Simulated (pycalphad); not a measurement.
Effect of Mg content in Al-Mg

Source of the numbers: pycalphad with the COST 507 light-alloy database (1999); pressure 1 atm. The data set is of 1999 and partly superseded. Amounts are mole fractions of atoms.

| alloy | liquidus (°C) | first solid | solidus (°C) | phases at 152 °C |
|---|---|---|---|---|
| Al-15.39Mg (wt.%) | 578 | fcc | 450 | fcc 0.61, ALMG_BETA 0.39 |
| Al-31.31Mg (wt.%) | 470 | fcc | 450 | ALMG_BETA 0.86, fcc 0.14 |
| Al-64.86Mg (wt.%) | 442 | ALMG_GAMMA | 436 | ALMG_GAMMA 0.78, hcp 0.22 |

Database names, with the compositions (at.%) that they take in these runs: ALMG_BETA: Al 61 Mg 39; ALMG_GAMMA: Mg 59 Al 40.
